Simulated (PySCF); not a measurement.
Gas-phase reaction: N2 + 2 SiH4 ⇌ 2 HSiNH2 + H2

Computed with PySCF (xtb for GFN2) and rigid-rotor harmonic-oscillator thermochemistry at 1 bar. † marks an energy on the PBE0/def2-TZVP geometry and frequencies; other levels use their own. All species are closed-shell singlets. HSiNH2: computed as isolated molecules; such fragments, hydroxides, amides, oligomers or adducts are transient or little studied in the gas. The harmonic model lacks anharmonicity and excited electronic states, which grow with temperature; levels with a mode under 35 cm⁻¹ are left out. Internal rotation in HSiNH2 is treated as a harmonic vibration of one conformer, which makes the entropy rough.

ΔH° and ΔS° at 298 K: BLYP/def2-TZVP† 155 kJ, 20 J/K; GFN2-xTB 142 kJ, 28 J/K; HF/def2-TZVP† 248 kJ, 20 J/K; M06-2X/def2-TZVP† 140 kJ, 20 J/K.

Q: With the heat capacities included, give log10 K (1 bar) at 600, 800, 1200, 1400, 1600 K from BLYP/def2-TZVP†, GFN2-xTB, HF/def2-TZVP†, M06-2X/def2-TZVP†.

A: 
```tsv
T (K)	BLYP/def2-TZVP†	GFN2-xTB	HF/def2-TZVP†	M06-2X/def2-TZVP†
600	-12.3	-10.8	-20.4	-11.0
800	-8.9	-7.6	-15.0	-7.9
1200	-5.4	-4.4	-9.5	-4.8
1400	-4.5	-3.5	-7.9	-3.9
1600	-3.7	-2.9	-6.8	-3.3
```
